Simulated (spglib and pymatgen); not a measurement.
An unreduced description of a crystal follows.

```yaml
crystal:
  lattice:
    - [-2.37037, 1.73706, 2.62074]
    - [0.94246, -4.15831, 3.60859]
    - [1.98925, 4.53667, 4.70824]
  atoms:
    - { symbol: Ga, position: [0.62901, 0.26377, 0.57548] }
    - { symbol: Ga, position: [0.12901, 0.76377, 0.07548] }
    - { symbol: Pt, position: [0.12901, 0.26377, 0.07548] }
    - { symbol: Pt, position: [0.62901, 0.76377, 0.57548] }
    - { symbol: Pt, position: [0.36646, 0.50122, 0.33803] }
    - { symbol: Pt, position: [0.89156, 0.02632, 0.81293] }
    - { symbol: Pt, position: [0.39156, 0.00122, 0.31293] }
    - { symbol: Pt, position: [0.86646, 0.52632, 0.83803] }
```

Q: Determine the space group and list the independent atoms.

A: Tetragonal, point group 4/mmm, Pearson symbol tP8; the primitive cell holds 8 atoms. Sites, in one of the equivalent choices of origin:

Space group P4/mbm (No. 127); a = b = 5.5858 Å, c = 3.9375 Å, α = β = γ = 90.00°

| atom | site | symmetry | x | y | z |
|---|---|---|---|---|---|
| Ga | 2c | m.mm | 0.0000 | 0.5000 | 0.5000 |
| Pt | 4g | m.2m | 0.2625 | 0.2375 | 0.0000 |
| Pt | 2b | 4/m.. | 0.5000 | 0.5000 | 0.5000 |

Coordinates from mp-1078666 of the Materials Project (computed, not measured). Worked out with spglib and pymatgen to 0.01 Å.
